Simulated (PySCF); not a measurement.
Gas-phase reaction: 3 SiH2(NH2)2 + c-Si3H6 ⇌ 3 H2SiNH + 3 H3SiNH2

Method: PySCF energies plus ideal-gas RRHO corrections (1 bar). † marks an energy on the PBE0/def2-TZVP geometry and frequencies; other levels use their own. 6-31G* has spherical d functions here. All species are closed-shell singlets. B3LYP is the form with VWN-RPA correlation. No R ln 2 is added for the mirror-image form of SiH2(NH2)2. SiH2(NH2)2, c-Si3H6, H2SiNH, H3SiNH2: computed as isolated molecules; such fragments, hydroxides, amides, oligomers or adducts are transient or little studied in the gas. The harmonic model lacks anharmonicity and excited electronic states, which grow with temperature; levels with a mode under 35 cm⁻¹ are left out. Internal rotation in SiH2(NH2)2, H3SiNH2 is treated as a harmonic vibration of one conformer, which makes the entropy rough.

ΔH° and ΔS° at 298 K: B3LYP/6-31G* 500 kJ, 356 J/K; B3LYP/def2-TZVP† 492 kJ, 353 J/K; HF/def2-TZVP† 544 kJ, 353 J/K; M06-2X/def2-TZVP† 569 kJ, 353 J/K.

Q: With the heat capacities included, give log10 K (1 bar) at 600, 1000, 1400, 1800, 2500 K from B3LYP/6-31G*, B3LYP/def2-TZVP†, HF/def2-TZVP†, M06-2X/def2-TZVP†.

A: 
```tsv
T (K)	B3LYP/6-31G*	B3LYP/def2-TZVP†	HF/def2-TZVP†	M06-2X/def2-TZVP†
600	-25.2	-24.7	-29.2	-31.4
1000	-8.3	-8.0	-10.7	-12.0
1400	-1.1	-1.0	-2.9	-3.8
1800	2.8	2.8	1.3	0.6
2500	6.5	6.5	5.4	4.9
```
